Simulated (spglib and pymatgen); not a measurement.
```cif
data_Mo2Te8W2
_chemical_formula_sum 'Te8 Mo2 W2'
_space_group_name_H-M_alt 'P-3m1'
_space_group_IT_number 164
_space_group_name_Hall '-P 3 2"'
_cell_length_a 3.55671
_cell_length_b 3.55671
_cell_length_c 40.13601
_cell_angle_alpha 90.000
_cell_angle_beta 90.000
_cell_angle_gamma 120.000
loop_
_atom_site_label
_atom_site_type_symbol
_atom_site_symmetry_multiplicity
_atom_site_Wyckoff_symbol
_atom_site_fract_x
_atom_site_fract_y
_atom_site_fract_z
_atom_site_occupancy
Te1 Te 2 d 0.66667 0.33333 0.04872 1
Te2 Te 2 d 0.33333 0.66667 0.32709 1
Te3 Te 2 d 0.33333 0.66667 0.23650 1
Te4 Te 2 d 0.66667 0.33333 0.13913 1
Mo1 Mo 2 d 0.33333 0.66667 0.09393 1
W1 W 2 d 0.66667 0.33333 0.28181 1
```

### Question
Describe the stacking of atomic layers parallel to (100) and the surface mesh of an ideal cut.

### Answer
Surface mesh 3.557 Å × 40.136 Å, angle 90.0°, area 142.75 Å². The stacking repeats (up to a lateral shift) every 3.080 Å. Layers (atoms within 0.1 Å grouped), per mesh:

```
layer  height (Å)     atoms  gap to next (Å)
-----  ----------  --------  ---------------
1            0.00  Mo Te4 W             1.03
2            1.03  Mo Te4 W             2.05
```

Coordinates from mp-1028594 of the Materials Project (computed, not measured). Analysis: spglib and pymatgen, 0.01 Å.
